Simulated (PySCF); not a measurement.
C2H4F2Si, SMILES F/C=C\[SiH2]F. The structure is a stationary point at PBE-D3(BJ)/def2-SVP. The structure was generated by enumeration; whether it is a known compound was not checked. One conformer was computed; it need not be the lowest.

Computed equilibrium geometry at PBE-D3(BJ)/def2-SVP (PySCF confirms it by a frequency run) as a Z-matrix (one conformer of several):
```
C
C 1 1.3405
F 2 1.3488 1 121.37
H 1 1.1024 2 116.84 3 -179.95
H 2 1.1041 1 127.02 4 0.05
Si 1 1.8691 4 120.26 2 -179.97
F 6 1.6424 1 106.90 4 -1.15
H 6 1.5008 7 108.11 1 120.44
H 6 1.5009 8 110.11 7 -117.82
```
Charge 0, spin multiplicity 1.
